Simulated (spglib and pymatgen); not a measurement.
**GdAg in Pm-3m**

Space group Pm-3m (No. 221); a = b = c = 3.6540 Å, α = β = γ = 90.00°

| atom | site | symmetry | x | y | z |
|---|---|---|---|---|---|
| Gd | 1a | m-3m | 0.0000 | 0.0000 | 0.0000 |
| Ag | 1b | m-3m | 0.5000 | 0.5000 | 0.5000 |

In a 2×2×2 supercell of the conventional cell, repeated periodically, the Ag atom at (0.5000, 0.5000, 0.5000) of the first cell is removed; no atom relaxes.

### Question
Give the symmetry of the changed crystal and its independent sites.

### Answer
Cubic, point group m-3m (order 48, from 48), Pearson symbol cP15. (No energy is implied.) Sites in one of the equivalent settings:

Space group Pm-3m (No. 221); a = b = c = 7.3080 Å, α = β = γ = 90.00°

| atom | site | symmetry | x | y | z |
|---|---|---|---|---|---|
| Gd | 8g | .3m | 0.2500 | 0.2500 | 0.2500 |
| Ag | 3d | 4/mm.m | 0.0000 | 0.0000 | 0.5000 |
| Ag | 3c | 4/mm.m | 0.0000 | 0.5000 | 0.5000 |
| Ag | 1b | m-3m | 0.5000 | 0.5000 | 0.5000 |

Structure: Materials Project mp-542779, relaxed with DFT. By spglib and pymatgen, symprec 0.01 Å.
